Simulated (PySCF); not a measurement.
C₂H₃BF₂O, SMILES FB1OC[C@H]1F. Atoms are numbered in the order given.

```xyz
9

F      1.9990    -0.2662     0.3654
B      0.7274    -0.3159     0.0358
O     -0.0651    -1.4200     0.0551
C     -1.2355    -0.6164    -0.3197
C     -0.4144     0.6818    -0.4755
F     -0.7990     1.7213     0.3443
H     -1.7044    -1.0240    -1.2279
H     -1.9600    -0.5693     0.5068
H     -0.3526     1.0442    -1.5149
```

Coordinates come from a B3LYP-D3(BJ)/def2-SVP optimisation. The structure was generated by enumeration; whether it is a known compound was not checked.

Two levels are set side by side: PBE/pcSseg-1 (PySCF) and HF/pcSseg-1 (PySCF). GIAO shifts against BF3 (¹¹B), CFCl3 (¹⁹F), H2O (¹⁷O), TMS (¹H), TMS (¹³C) at the same level; non-relativistic, no solvent, atoms listed together averaged. Differences are taken from unrounded values.

```
quantity                HF     PBE  PBE minus HF
------------------  ------  ------  ------------
δ(¹⁹F) of F1 (ppm)   -61.5  -100.9         -39.4
δ(¹¹B) of B2 (ppm)    16.9    15.1          -1.8
δ(¹⁷O) of O3 (ppm)   151.2   220.7          69.5
δ(¹³C) of C4 (ppm)    68.5    79.0          10.4
δ(¹³C) of C5 (ppm)    78.6    90.4          11.8
δ(¹⁹F) of F6 (ppm)  -217.6  -269.7         -52.1
δ(¹H) of H9 (ppm)     5.10    5.48          0.39
```

Rough cost on one machine, each run with all the roots and properties that it gave: HF against PBE within a factor of 2.
